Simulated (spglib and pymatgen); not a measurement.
Space group I4/mmm (No. 139); a = b = 4.053 Å, c = 9.977 Å, α = β = γ = 90.00°

| atom | site | symmetry | x | y | z |
|---|---|---|---|---|---|
| Ca | 2a | 4/mmm | 0.0000 | 0.0000 | 0.0000 |
| Ni | 4d | -4m2 | 0.0000 | 0.5000 | 0.2500 |
| Ge | 4e | 4mm | 0.0000 | 0.0000 | 0.3680 |

All Ge atoms are moved by 0.15 Å along [010], the rest is kept.

**Question.** Give the symmetry of the changed crystal and its independent sites.

**Answer.** Orthorhombic, point group mm2 (order 4, from 16), Pearson symbol oI10. Geometry alone; nothing is said of energy. Sites in one of the equivalent settings:

Space group Imm2 (No. 44); a = c = 4.053 Å, b = 9.977 Å, α = β = γ = 90.00°

```
atom  site  symmetry       x       y       z
----  ----  --------  ------  ------  ------
Ca      2a       mm2  0.0000  0.0000  0.0000
Ni      4d       m..  0.0000  0.2500  0.5000
Ge      4d       m..  0.0000  0.3680  0.0370
```

The structure is the DFT-relaxed one (GGA, GGA+U or r2SCAN) of Materials Project entry mp-2949. Analysis: spglib and pymatgen, 0.01 Å.
